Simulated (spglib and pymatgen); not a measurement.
# DyNiGe in Pnma

Space group Pnma (No. 62); a = 6.898 Å, b = 4.202 Å, c = 7.221 Å, α = β = γ = 90.00°

| atom | site | symmetry | x | y | z |
|---|---|---|---|---|---|
| Dy | 4c | .m. | 0.0085 | 0.7500 | 0.2926 |
| Ni | 4c | .m. | 0.1915 | 0.2500 | 0.0814 |
| Ge | 4c | .m. | 0.3020 | 0.2500 | 0.4117 |

In the conventional cell, repeated periodically, the Ge atom at (0.3020, 0.2500, 0.4117) of the first cell is removed; no atom relaxes.

Problem. What space group results, and how do the sites split?

Solution. Monoclinic, point group m (order 2, from 8), Pearson symbol mP11. (No energy is implied.) Sites in one of the equivalent settings:

Space group Pm (No. 6); a = 6.8976 Å, b = 4.2023 Å, c = 7.2215 Å, α = β = γ = 90.00°

| atom | site | symmetry | x | y | z |
|---|---|---|---|---|---|
| Dy | 1a | m | 0.9915 | 0.0000 | 0.7074 |
| Dy | 1b | m | 0.0085 | 0.5000 | 0.2926 |
| Dy | 1b | m | 0.5085 | 0.5000 | 0.2074 |
| Dy | 1a | m | 0.4915 | 0.0000 | 0.7926 |
| Ni | 1a | m | 0.1915 | 0.0000 | 0.0814 |
| Ni | 1b | m | 0.8085 | 0.5000 | 0.9186 |
| Ni | 1b | m | 0.3085 | 0.5000 | 0.5814 |
| Ni | 1a | m | 0.6915 | 0.0000 | 0.4186 |
| Ge | 1b | m | 0.6980 | 0.5000 | 0.5883 |
| Ge | 1b | m | 0.1980 | 0.5000 | 0.9117 |
| Ge | 1a | m | 0.8020 | 0.0000 | 0.0883 |

Structure: Materials Project mp-1102455, relaxed with DFT. Worked out with spglib and pymatgen to 0.01 Å.
